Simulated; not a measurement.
A self-consistent single point of LiLuS2 (P1, 8 atoms in the cell) with the unnamed code.

Computed with LDA (PW92), default PAW files made with PBE (plane waves; the unnamed code).

The change in words: lattice scaled by 0.97; basis.ecutwfc: 420 eV → 250 eV. Reference geometry:
```yaml
crystal:
  lattice:
    - [-2.87146, 2.87146, 5.65877]
    - [2.87146, -2.87146, 5.65877]
    - [2.87146, 2.87146, -5.65877]
  atoms:
    - { symbol: Li, position: [0.75283, 0.25399, 0.50693] }
    - { symbol: Li, position: [0.00127, 0.00147, 0.00427] }
    - { symbol: Lu, position: [0.25074, 0.75402, 0.50158] }
    - { symbol: Lu, position: [0.49652, 0.49831, 0.99689] }
    - { symbol: S, position: [0.13654, 0.12403, 0.51116] }
    - { symbol: S, position: [0.61534, 0.62142, 0.48297] }
    - { symbol: S, position: [0.37843, 0.86420, 0.99180] }
    - { symbol: S, position: [0.86832, 0.38256, 0.00439] }
```

Reference input (self-consistent single point, DFT, LDA (PW92), plane waves, default PAW files made with PBE): basis.ecutwfc = 420 eV; kpoints.mp_grid.grid = 4 4 5; hamiltonian.xc = lda; hamiltonian.pseudopotentials = {kind: paw} (the program's default PAW files); scf.occupations.method = cold; scf.occupations.width = 0.136 eV. This run's input differs from it in these lines:

Input for the unnamed code:
```diff
@@ -3,5 +3,5 @@
   lattice:
-    - [-2.871463, 2.871463, 5.658774]
-    - [2.871463, -2.871463, 5.658774]
-    - [2.871463, 2.871463, -5.658774]
+    - [-2.785319, 2.785319, 5.489011]
+    - [2.785319, -2.785319, 5.489011]
+    - [2.785319, 2.785319, -5.489011]
   atoms:
@@ -16,3 +16,3 @@
 basis:
-  ecutwfc: 420.0
+  ecutwfc: 250.0
 kpoints:
```

The program printed (abridged):

```
SCF iter   1: F=—  HF=-32877.750974 eV  |F-HF|=—  |Δ(HF+E_count)|=         —  Δρ=7.59e-3  dr2=9.39e-2  ethr=1.77e-3  ⟨swp⟩=6.2  Hψ=6931  notcnv=0
all-band conjugate gradients solve this SCF's bands
preconditioner: auto → Resta (q_TF=auto, 2.405 Å⁻¹)
SCF iter   2: F=—  HF=-32877.419058 eV  |F-HF|=—  |Δ(HF+E_count)|=   3.32e-1  S|Δr|=    0.00e0  Δρ=1.05e-2  dr2=1.65e-1  ethr=1.17e-4  ⟨swp⟩=4.0  Hψ=5443  notcnv=0  defer=93
   [... lines left out ...]
SCF iter   7: F=—  HF=-32877.368326 eV  |F-HF|=—  |Δ(HF+E_count)|=   2.97e-5  S|Δr|=    0.00e0  Δρ=3.34e-5  dr2=3.12e-6  ethr=5.42e-8  ⟨swp⟩=2.0  Hψ=3525  notcnv=0  defer=58
SCF iter   8: F=—  HF=-32877.368328 eV  |F-HF|=—  |Δ(HF+E_count)|=   1.59e-6  S|Δr|=    0.00e0  Δρ=9.24e-6  dr2=2.53e-7  ethr=3.91e-9  ⟨swp⟩=2.0  Hψ=3597  notcnv=0  defer=58
SCF iter   9: F=-32877.368328 eV  HF=-32877.368328 eV  |F-HF|=6.18e-9  |Δ(HF+E_count)|=   1.15e-7  S|Δr|=    0.00e0  Δρ=2.13e-6  dr2=1.08e-8  ethr=1.25e-10  ⟨swp⟩=8.7  Hψ=6742  notcnv=0
SCF 1 converged in 9 iterations: F = -32877.368328 eV  dr2 = 1.08e-8
Stability not checked (fill_not_monotonic)
Free energy (F): -32877.368328 eV
Internal energy: -32877.368328 eV  (E = F + TS)
E sigma→0 (E₀):  -32877.368328 eV
Fermi energy:    6.772420 eV
--- Forces (eV/Å), atoms counted from 1 ---
  atom   1  Li    -0.05363631    -0.04615343    -0.00525934
  atom   2  Li    -0.05440186    -0.04052590     0.04725059
  atom   3  Lu    -0.69378054     0.20006407    -0.51543034
  atom   4  Lu    -0.05980035    -0.09971536     0.29496322
  atom   5  S      0.08641691    -2.32246753     0.04417170
   [... lines left out ...]
  atom   8  S     -1.68727620     0.47932602     0.40083028
--- Stress (GPa, compression-positive) ---
       10.098606      -0.195464       0.173182
       -0.195464       9.930708      -1.036453
        0.173182      -1.036453      10.473562
  P = ⅓ Tr σ = 10.1676 GPa (101.676 kbar)
  The stress holds the Pulay correction. Without it, at fixed plane waves, as pw.x and ABINIT print it: P = -6.5108 GPa
```

The run converged in 9 iterations. Against the reference run the free energy goes up by 343 meV/atom, the pressure goes from 2.59 to 10.17 GPa, the largest force goes from 1.257 to 2.324 eV/Å and the gap on the mesh goes from 2.948 to 2.864 eV.

The starting cell was generated: these elements placed on a structure prototype, without a prior relaxation; it need not be a known phase or ordering of this composition. Its atoms were displaced at random. For this run, on top of that: lattice scaled by 0.97. Spin-orbit coupling is off. Forces in this geometry exceed 1 eV/Å. The unnamed code's pressure includes its estimate of the finite-basis (Pulay) stress. Without the estimate this run gives -6.51 GPa. The cutoff lies below the one recommended for these files.
